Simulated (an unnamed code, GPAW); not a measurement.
# O/Al(111) in an electric field, part 2 of 2

How does O/Al(111) screen a perpendicular field?

GPAW 26.7.0 and the unnamed code; unnamed-code plane waves; slab in vacuum with a dipole correction, relaxation (the session's first sound run).

So far, upper work function (eV): step 2 (relaxing the atoms) 4.87.

### Step 3. Plane waves, PBE

The work function is the vacuum plateau of the electrostatic potential less the Fermi level; a dipole layer lets the two faces have plateaus of their own.

This step: GPAW, PAW setups; slab in vacuum (GPAW 26.7.0).

Contents of run.py:

```python
import json
import numpy as np
from ase import Atoms
from gpaw import GPAW, PW

slab = Atoms(
    ['Al', 'Al', 'Al', 'Al', 'O'],
    positions=[
        [0.00000, 0.00000, 9.00000],
        [1.43189, 0.82670, 11.33827],
        [2.86378, 1.65349, 13.60645],
        [-0.00000, -0.00303, 15.97322],
        [1.43189, 0.82367, 16.69477]],
    cell=[[2.86378, 0.0, 0.0], [1.43189, 2.48011, 0.0], [0.0, 0.0, 26.21755]],
    pbc=[True, True, False])

slab.calc = GPAW(mode=PW(500), xc='PBE', kpts={'size': (13, 13, 1), 'gamma': True},
                 occupations={'name': 'fermi-dirac', 'width': 0.1}, nbands='140%',
                 convergence={'density': 1e-05}, maxiter=200,
                 poissonsolver={'dipolelayer': 'xy'},
                 symmetry={'tolerance': 1e-3}, txt='slab.txt')
result = {}
energy = slab.get_potential_energy()
fermi = slab.calc.get_fermi_level()
v = slab.calc.get_electrostatic_potential().mean((0, 1)) - fermi
n = slab.calc.get_pseudo_density().mean((0, 1))
L = slab.cell[2, 2]
z = np.arange(len(v)) * L / len(v)
low, high = slab.positions[:, 2].min(), slab.positions[:, 2].max()
below, above = np.interp([low - 6.8, high + 6.8], z, v)
slopes = [np.interp(x, z, np.gradient(v, z)) for x in (low - 6.8, high + 6.8)]
eps = np.array([[slab.calc.get_eigenvalues(k, s) for k in range(len(slab.calc.get_ibz_k_points()))]
                for s in range(slab.calc.get_number_of_spins())]) - fermi
top, bottom = eps[eps < 0].max(), eps[eps > 0].min()
dipole = slab.get_dipole_moment()[2]
print(f'energy {energy:.4f} eV, Fermi level {fermi:.4f} eV, dipole {dipole:.5f} e A')
print(f'potential 6.8 A off the faces, from the Fermi level: lower {below:.4f} eV, upper {above:.4f} eV')
print(f'slope of the potential there: lower {slopes[0]:.5f}, upper {slopes[1]:.5f} eV/A')
print(f'nearest levels on the mesh: {top:.4f} and {bottom:.4f} eV')
print('magnetic moment', round(slab.get_magnetic_moment(), 3))
result.update(energy=energy, fermi=fermi, dipole=dipole, below=below, above=above, slopes=slopes, edges=[top, bottom],
              z=z.tolist(), v=v.tolist(), n=n.tolist(), positions=slab.positions.tolist(),
              forces=slab.get_forces(apply_constraint=False).tolist(), moments=slab.get_magnetic_moments().tolist())
json.dump(result, open('result.json', 'w'))
```

Command:

```
$ OMP_NUM_THREADS=1 OPENBLAS_NUM_THREADS=2 python run.py
```

Log:

```text
energy -23.5824 eV, Fermi level 0.0833 eV, dipole -0.03424 e A
potential 6.8 A off the faces, from the Fermi level: lower 4.0065 eV, upper 4.8604 eV
slope of the potential there: lower -0.00091, upper 0.00017 eV/A
nearest levels on the mesh: -0.0715 and 0.0170 eV
magnetic moment 0.0
```

This step gave:

```
dipole along the normal                    : -0.03424 e·Å
levels nearest the Fermi level on the mesh : -0.07147, 0.01697 eV from the Fermi level
upper work function                        : 4.860 eV
lower work function                        : 4.007 eV
```

The electrostatic potential energy of an electron (without an applied field's), less the Fermi level, planar mean oscillates, so the rows of the table below give means over windows of 1 Å about each position, cut where the curve ends. Its maxima inside the range that stand out by 2 % of the span (Å: eV): 10.2: -0.504, 12.5: -0.863, 14.8: -0.389, 16.3: -16.0. Its minima: 9.0: -15.8, 11.3: -16.0, 13.6: -16.0, 16.0: -17.2, 16.6: -17.5.

Electrostatic potential energy of an electron (without an applied field's), less the Fermi level, planar mean against z; means over each step:

| z (Å) | electrostatic potential energy of an electron (without an applied field's), less the Fermi level, planar mean (eV) |
| --- | --- |
| 0 | 4.17 |
| 1 | 4.01 |
| 2 | 4.01 |
| 3 | 4.01 |
| 4 | 4.00 |
| 5 | 4.00 |
| 6 | 3.96 |
| 7 | 3.53 |
| 8 | -0.897 |
| 9 | -12.6 |
| 10 | -2.35 |
| 11 | -10.4 |
| 12 | -5.92 |
| 13 | -6.72 |
| 14 | -9.64 |
| 15 | -2.69 |
| 16 | -15.2 |
| 17 | -7.16 |
| 18 | 4.37 |
| 19 | 4.84 |
| 20 | 4.86 |
| 21 | 4.86 |
| 22 | 4.86 |
| 23 | 4.86 |
| 24 | 4.86 |
| 25 | 4.86 |
| 26 | 4.79 |

Pseudo valence density, planar mean against z:

z (Å), pseudo valence density, planar mean (e/Å³) and a bar:
```
      5.0       0.00 
      5.5       0.00 
      6.0       0.00 
      6.5       0.00 
      7.0       0.01 
      7.5       0.04 #
      8.0       0.11 ###
      8.5       0.18 ######
      9.0       0.15 #####
      9.5       0.20 ######
     10.0       0.18 #####
     10.5       0.19 ######
     11.0       0.19 ######
     11.5       0.16 #####
     12.0       0.20 ######
     12.5       0.19 ######
     13.0       0.20 ######
     13.5       0.15 #####
     14.0       0.19 ######
     14.5       0.19 ######
     15.0       0.18 #####
     15.5       0.19 ######
     16.0       0.31 ##########
     16.5       0.97 ##############################
     17.0       0.73 ######################
     17.5       0.14 ####
     18.0       0.02 #
     18.5       0.00 
     19.0       0.00 
     19.5       0.00 
     20.0       0.00
```

Force by atom:

| atom | x (eV/Å) | y (eV/Å) | z (eV/Å) | size |
| --- | --- | --- | --- | --- |
| Al1 | 0.000 | 0.000 | 0.006 | 0.006 |
| Al2 | 0.000 | 0.000 | -0.018 | 0.018 |
| Al3 | 0.000 | -0.002 | 0.015 | 0.015 |
| Al4 | 0.000 | 0.000 | -0.209 | 0.209 |
| O5 | 0.000 | 0.002 | 0.175 | 0.175 |

The potential is flat to 9.1e-4 eV/Å where it is read, so the vacuum is wide enough. The geometry is the other program's minimum; here the largest force on a free atom is 0.21 eV/Å.

### Step 4. In a field

A uniform field along the normal polarises the slab; the atoms stay fixed, so this is the electronic response alone.

Edit run.py of step 3 so:

```diff
@@ -4,2 +4,3 @@
 from gpaw import GPAW, PW
+from gpaw.external import ConstantElectricField
 
@@ -20,2 +21,3 @@
                  poissonsolver={'dipolelayer': 'xy'},
+                 external=ConstantElectricField(-0.2, [0, 0, 1]),
                  symmetry={'tolerance': 1e-3}, txt='slab.txt')
```

Log:

```text
energy -23.5971 eV, Fermi level 0.1981 eV, dipole -0.11109 e A
potential 6.8 A off the faces, from the Fermi level: lower 2.8376 eV, upper 5.6706 eV
slope of the potential there: lower -0.00090, upper 0.00023 eV/A
nearest levels on the mesh: -0.0662 and 0.0150 eV
magnetic moment 0.0
```

This step gave:

```yaml
dipole_along_the_normal: -0.1111 e·Å
levels_nearest_the_fermi_level_on_the_mesh: -0.06619, 0.01498 eV from the Fermi level
potential_below_the_slab_the_applied_field_s_own_ramp_left_out: 2.838 eV from the Fermi level
potential_above_the_slab_the_applied_field_s_own_ramp_left_out: 5.671 eV from the Fermi level
```

The electrostatic potential energy of an electron (without an applied field's), less the Fermi level, planar mean oscillates, so the rows of the table below give means over windows of 2.34 Å about each position, cut where the curve ends. Its maxima inside the range that stand out by 2 % of the span (Å: eV): 10.2: -1.09, 12.5: -0.995, 14.8: -0.0505, 16.3: -15.4, 21.3: 5.67. Its minima: 9.0: -16.7, 11.3: -16.3, 13.6: -15.9, 16.0: -16.6, 16.6: -16.9.

The electrostatic potential energy of an electron (without an applied field's), less the Fermi level, planar mean by z; means over each step:

z (Å), electrostatic potential energy of an electron (without an applied field's), less the Fermi level, planar mean (eV) and a bar from the least value:
```
     1.17        3.0 ########################
     3.51        2.8 ########################
     5.85        2.8 #######################
     8.19       -5.5 #####
    10.53       -7.6 
    12.87       -7.5 
    15.21       -7.3 #
    17.55       -0.8 ###############
    19.89        5.7 ##############################
    22.23        5.7 ##############################
    24.57        5.7 ##############################
```

Force by atom:

| atom | x (eV/Å) | y (eV/Å) | z (eV/Å) | size |
| --- | --- | --- | --- | --- |
| Al1 | 0.000 | 0.000 | 0.004 | 0.004 |
| Al2 | 0.000 | 0.000 | -0.014 | 0.014 |
| Al3 | 0.000 | -0.002 | 0.025 | 0.025 |
| Al4 | 0.000 | 0.000 | -0.304 | 0.304 |
| O5 | 0.000 | 0.002 | 0.260 | 0.260 |

The dipole is now -0.111 e Å, against -0.034 in the run without a field.

### Step 5. Field on

Edit run.py of step 4 so:

```diff
@@ -21,3 +21,3 @@
                  poissonsolver={'dipolelayer': 'xy'},
-                 external=ConstantElectricField(-0.2, [0, 0, 1]),
+                 external=ConstantElectricField(-0.1, [0, 0, 1]),
                  symmetry={'tolerance': 1e-3}, txt='slab.txt')
```

Log:

```text
energy -23.5879 eV, Fermi level 0.1413 eV, dipole -0.07228 e A
potential 6.8 A off the faces, from the Fermi level: lower 3.4206 eV, upper 5.2649 eV
slope of the potential there: lower -0.00090, upper 0.00020 eV/A
nearest levels on the mesh: -0.0687 and 0.0160 eV
magnetic moment 0.0
```

Numbers from this step:

* dipole along the normal: -0.07228 e·Å
* levels nearest the Fermi level on the mesh: -0.06872, 0.01597 eV from the Fermi level
* potential below the slab, the applied field's own ramp left out: 3.421 eV from the Fermi level
* potential above the slab, the applied field's own ramp left out: 5.265 eV from the Fermi level

The electrostatic potential energy of an electron (without an applied field's), less the Fermi level, planar mean by z:

z (Å), electrostatic potential energy of an electron (without an applied field's), less the Fermi level, planar mean (eV) and a bar from the least value:
```
      0.0        4.3 #############################
      0.5        3.4 ###########################
      1.0        3.4 ###########################
      1.5        3.4 ###########################
      2.0        3.4 ###########################
      2.5        3.4 ###########################
      3.0        3.4 ###########################
      3.5        3.4 ###########################
      4.0        3.4 ###########################
      4.5        3.4 ###########################
      5.0        3.4 ###########################
      5.5        3.4 ###########################
      6.0        3.4 ###########################
      6.5        3.3 ###########################
      7.0        3.1 ###########################
      7.5        2.2 ##########################
      8.0       -0.6 ######################
      8.5       -8.1 ############
      9.0      -16.2 #
      9.5       -8.1 ############
     10.0       -1.3 #####################
     10.5       -2.5 ###################
     11.0      -11.5 #######
     11.5      -14.8 ###
     12.0       -4.8 ################
     12.5       -1.0 ######################
     13.0       -5.7 ###############
     13.5      -15.4 ##
     14.0       -9.9 #########
     14.5       -1.4 #####################
     15.0       -1.1 #####################
     15.5       -8.8 ###########
     16.0      -16.8 
     16.5      -16.6 
     17.0       -5.8 ###############
     17.5        3.5 ############################
     18.0        5.0 ##############################
     18.5        5.2 ##############################
     19.0        5.3 ##############################
     19.5        5.3 ##############################
     20.0        5.3 ##############################
     20.5        5.3 ##############################
     21.0        5.3 ##############################
     21.5        5.3 ##############################
     22.0        5.3 ##############################
     22.5        5.3 ##############################
     23.0        5.3 ##############################
     23.5        5.3 ##############################
     24.0        5.3 ##############################
     24.5        5.3 ##############################
     25.0        5.3 ##############################
     25.5        5.3 ##############################
     26.0        4.9 ##############################
```

Force by atom:

| atom | x (eV/Å) | y (eV/Å) | z (eV/Å) | size |
| --- | --- | --- | --- | --- |
| Al1 | 0.000 | 0.000 | 0.005 | 0.005 |
| Al2 | 0.000 | 0.000 | -0.016 | 0.016 |
| Al3 | 0.000 | -0.002 | 0.020 | 0.020 |
| Al4 | 0.000 | 0.000 | -0.257 | 0.257 |
| O5 | 0.000 | 0.002 | 0.217 | 0.217 |

The dipole is now -0.0723 e Å, against -0.034 in the run without a field.

### Step 6. Field on

Edit run.py of step 5 so:

```diff
@@ -21,3 +21,3 @@
                  poissonsolver={'dipolelayer': 'xy'},
-                 external=ConstantElectricField(-0.1, [0, 0, 1]),
+                 external=ConstantElectricField(-0.05, [0, 0, 1]),
                  symmetry={'tolerance': 1e-3}, txt='slab.txt')
```

Log:

```text
energy -23.5847 eV, Fermi level 0.1124 eV, dipole -0.05285 e A
potential 6.8 A off the faces, from the Fermi level: lower 3.7131 eV, upper 5.0625 eV
slope of the potential there: lower -0.00091, upper 0.00018 eV/A
nearest levels on the mesh: -0.0701 and 0.0165 eV
magnetic moment 0.0
```

### Step 7. In a field

Edit run.py of step 6 so:

```diff
@@ -21,3 +21,3 @@
                  poissonsolver={'dipolelayer': 'xy'},
-                 external=ConstantElectricField(-0.05, [0, 0, 1]),
+                 external=ConstantElectricField(0.05, [0, 0, 1]),
                  symmetry={'tolerance': 1e-3}, txt='slab.txt')
```

Log:

```text
energy -23.5813 eV, Fermi level 0.0538 eV, dipole -0.01392 e A
potential 6.8 A off the faces, from the Fermi level: lower 4.3007 eV, upper 4.6585 eV
slope of the potential there: lower -0.00091, upper 0.00015 eV/A
nearest levels on the mesh: -0.0729 and 0.0175 eV
magnetic moment 0.0
```

### Step 8. In a field

Edit run.py of step 7 so:

```diff
@@ -21,3 +21,3 @@
                  poissonsolver={'dipolelayer': 'xy'},
-                 external=ConstantElectricField(0.05, [0, 0, 1]),
+                 external=ConstantElectricField(0.1, [0, 0, 1]),
                  symmetry={'tolerance': 1e-3}, txt='slab.txt')
```

Log:

```text
energy -23.5811 eV, Fermi level 0.0241 eV, dipole 0.00557 e A
potential 6.8 A off the faces, from the Fermi level: lower 4.5958 eV, upper 4.4569 eV
slope of the potential there: lower -0.00091, upper 0.00014 eV/A
nearest levels on the mesh: -0.0745 and 0.0180 eV
magnetic moment 0.0
```

The electrostatic potential energy of an electron (without an applied field's), less the Fermi level, planar mean oscillates, so the rows of the table below give means over windows of 1 Å about each position, cut where the curve ends. Its maxima inside the range that stand out by 2 % of the span (Å: eV): 10.2: -0.213, 12.5: -0.798, 14.8: -0.559, 16.3: -16.3. Its minima: 9.0: -15.4, 11.3: -15.8, 13.6: -16.0, 16.0: -17.4, 16.6: -17.8.

Table of electrostatic potential energy of an electron (without an applied field's), less the Fermi level, planar mean by z; means over each step:

| z (Å) | electrostatic potential energy of an electron (without an applied field's), less the Fermi level, planar mean (eV) |
| --- | --- |
| 0 | 4.57 |
| 1 | 4.60 |
| 2 | 4.60 |
| 3 | 4.60 |
| 4 | 4.59 |
| 5 | 4.59 |
| 6 | 4.55 |
| 7 | 4.10 |
| 8 | -0.387 |
| 9 | -12.2 |
| 10 | -2.04 |
| 11 | -10.2 |
| 12 | -5.81 |
| 13 | -6.71 |
| 14 | -9.72 |
| 15 | -2.87 |
| 16 | -15.5 |
| 17 | -7.51 |
| 18 | 3.98 |
| 19 | 4.44 |
| 20 | 4.46 |
| 21 | 4.46 |
| 22 | 4.46 |
| 23 | 4.46 |
| 24 | 4.46 |
| 25 | 4.46 |
| 26 | 4.47 |

The dipole is now 0.00557 e Å, against -0.034 in the run without a field.

### Step 9. In a field

Edit run.py of step 8 so:

```diff
@@ -21,3 +21,3 @@
                  poissonsolver={'dipolelayer': 'xy'},
-                 external=ConstantElectricField(0.1, [0, 0, 1]),
+                 external=ConstantElectricField(0.2, [0, 0, 1]),
                  symmetry={'tolerance': 1e-3}, txt='slab.txt')
```

Log:

```text
energy -23.5836 eV, Fermi level -0.0364 eV, dipole 0.04466 e A
potential 6.8 A off the faces, from the Fermi level: lower 5.1889 eV, upper 4.0544 eV
slope of the potential there: lower -0.00093, upper 0.00011 eV/A
nearest levels on the mesh: -0.0760 and 0.0190 eV
magnetic moment 0.0
```

The dipole is now 0.0447 e Å, against -0.034 in the run without a field.

### Step 10. Field on

Edit run.py of step 9 so:

```diff
@@ -21,3 +21,3 @@
                  poissonsolver={'dipolelayer': 'xy'},
-                 external=ConstantElectricField(0.2, [0, 0, 1]),
+                 external=ConstantElectricField(0.3, [0, 0, 1]),
                  symmetry={'tolerance': 1e-3}, txt='slab.txt')
```

Log:

```text
energy -23.5899 eV, Fermi level -0.0983 eV, dipole 0.08388 e A
potential 6.8 A off the faces, from the Fermi level: lower 5.7865 eV, upper 3.6528 eV
slope of the potential there: lower -0.00095, upper 0.00008 eV/A
nearest levels on the mesh: -0.0731 and 0.0200 eV
magnetic moment 0.0
```

Electrostatic potential energy of an electron (without an applied field's), less the Fermi level, planar mean against z:

| z (Å) | electrostatic potential energy of an electron (without an applied field's), less the Fermi level, planar mean (eV) |
| --- | --- |
| 0.0 | 4.72 |
| 0.5 | 5.79 |
| 1.0 | 5.79 |
| 1.5 | 5.79 |
| 2.0 | 5.79 |
| 2.5 | 5.79 |
| 3.0 | 5.79 |
| 3.5 | 5.79 |
| 4.0 | 5.78 |
| 4.5 | 5.78 |
| 5.0 | 5.78 |
| 5.5 | 5.77 |
| 6.0 | 5.74 |
| 6.5 | 5.64 |
| 7.0 | 5.35 |
| 7.5 | 4.40 |
| 8.0 | 1.44 |
| 8.5 | -6.25 |
| 9.0 | -14.6 |
| 9.5 | -6.66 |
| 10.0 | -0.0470 |
| 10.5 | -1.44 |
| 11.0 | -10.6 |
| 11.5 | -14.2 |
| 12.0 | -4.40 |
| 12.5 | -0.726 |
| 13.0 | -5.69 |
| 13.5 | -15.5 |
| 14.0 | -10.3 |
| 14.5 | -1.94 |
| 15.0 | -1.90 |
| 15.5 | -9.74 |
| 16.0 | -17.9 |
| 16.5 | -17.9 |
| 17.0 | -7.25 |
| 17.5 | 1.94 |
| 18.0 | 3.37 |
| 18.5 | 3.60 |
| 19.0 | 3.64 |
| 19.5 | 3.65 |
| 20.0 | 3.65 |
| 20.5 | 3.65 |
| 21.0 | 3.65 |
| 21.5 | 3.65 |
| 22.0 | 3.65 |
| 22.5 | 3.65 |
| 23.0 | 3.65 |
| 23.5 | 3.65 |
| 24.0 | 3.65 |
| 24.5 | 3.65 |
| 25.0 | 3.65 |
| 25.5 | 3.65 |
| 26.0 | 4.07 |

The dipole is now 0.0839 e Å, against -0.034 in the run without a field.

### Step 11. The series

The members are put on one axis.

This step: induced dipole against applied field (GPAW 26.7.0).

The dipole along the normal by field:

| field (V/Å) | dipole along the normal (e·Å) |
| --- | --- |
| 0.000 | -0.0342 |
| -0.200 | -0.111 |
| -0.100 | -0.0723 |
| -0.050 | -0.0528 |
| 0.050 | -0.0139 |
| 0.100 | 0.00557 |
| 0.200 | 0.0447 |
| 0.300 | 0.0839 |

### Step 12. A changed run

One more run, with changed settings.

This step: GPAW, PAW setups; slab in vacuum (GPAW 26.7.0).

Edit run.py of step 10 so:

```diff
@@ -4,3 +4,2 @@
 from gpaw import GPAW, PW
-from gpaw.external import ConstantElectricField
 
@@ -18,6 +17,5 @@
 slab.calc = GPAW(mode=PW(500), xc='PBE', kpts={'size': (13, 13, 1), 'gamma': True},
-                 occupations={'name': 'fermi-dirac', 'width': 0.1}, nbands='140%',
-                 convergence={'density': 1e-05}, maxiter=200,
+                 occupations={'name': 'fermi-dirac', 'width': 2.0}, nbands='140%',
+                 convergence={'density': 1e-05}, maxiter=100,
                  poissonsolver={'dipolelayer': 'xy'},
-                 external=ConstantElectricField(0.3, [0, 0, 1]),
                  symmetry={'tolerance': 1e-3}, txt='slab.txt')
```

Log:

```text
energy -24.3575 eV, Fermi level -0.7565 eV, dipole -0.00180 e A
potential 6.8 A off the faces, from the Fermi level: lower 6.2596 eV, upper 6.2724 eV
slope of the potential there: lower -0.06663, upper 0.06085 eV/A
nearest levels on the mesh: -0.0049 and 0.0339 eV
magnetic moment 0.0
```

The run finished. A setting was moved off its sound value on purpose, so it serves as a test and not as the result.

The fault put into the input: a smearing of electronvolts (width = 2.0).

### Step 13. Summary of results

| Quantity | Value |
| --- | --- |
| work function, upper and lower face | 4.860 and 4.007 eV |
| dipole along the normal | -0.0342 e Å |
| induced dipole per field | 0.390 e Å per V/Å |
| out-of-plane polarisability per area, α/(ε0 A) | 9.93 Å |

What this shows: The field induces 0.390 e Å per V/Å, a polarisable thickness α/(ε0 A) of 9.93 Å beside 7.69 Å between the outermost nuclei. A perfect conductor would give the distance between its two image planes; a dielectric of thickness t gives t(1 - 1/ε). The two faces differ by 0.85 eV, the step that the slab's dipole makes (e p/(ε0 A) gives 0.87 eV), so the dipole layer is needed. The induced dipole is linear in the field over this range. At this geometry GPAW leaves forces of up to 0.21 eV/Å on free atoms, so it isn't GPAW's own minimum, and dipole and steps would shift on relaxing there. The cell of 7.10 Å² holds one O, started on one chosen site; other sites and coverages weren't tried. The in-plane lattice was kept as typed, which isn't the functional's own and leaves some strain; spin-orbit coupling and temperature are left out.

[Logs are printed without paths, hosts, clocks, repeated set-up lines and the standing remarks that a program may print on its own settings, such as how far it seeks lower states.]

[Hosts, paths, dates, database ids (printed as entryN), source tags and the programs' standing remarks are cut or masked in the printed files.]
